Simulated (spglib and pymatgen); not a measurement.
**Ca3GeN in Pm-3m**

Space group Pm-3m (No. 221); a = b = c = 4.804 Å, α = β = γ = 90.00°

| atom | site | symmetry | x | y | z |
|---|---|---|---|---|---|
| Ca | 3c | 4/mm.m | 0.0000 | 0.5000 | 0.5000 |
| Ge | 1a | m-3m | 0.0000 | 0.0000 | 0.0000 |
| N | 1b | m-3m | 0.5000 | 0.5000 | 0.5000 |

Problem. Decompose the zone-centre vibrations into irreducible representations and say which are IR or Raman active.

Solution. Point group m-3m, 5 atoms in the primitive cell, 15 modes. Γ = 4T1u + T2u. Acoustic: T1u. IR active: 3T1u. Raman active: none. Silent: T2u. (Labels as in phonopy's character tables, standard setting.)

Structure: Materials Project mp-11822, relaxed with DFT. By spglib and pymatgen, symprec 0.01 Å.
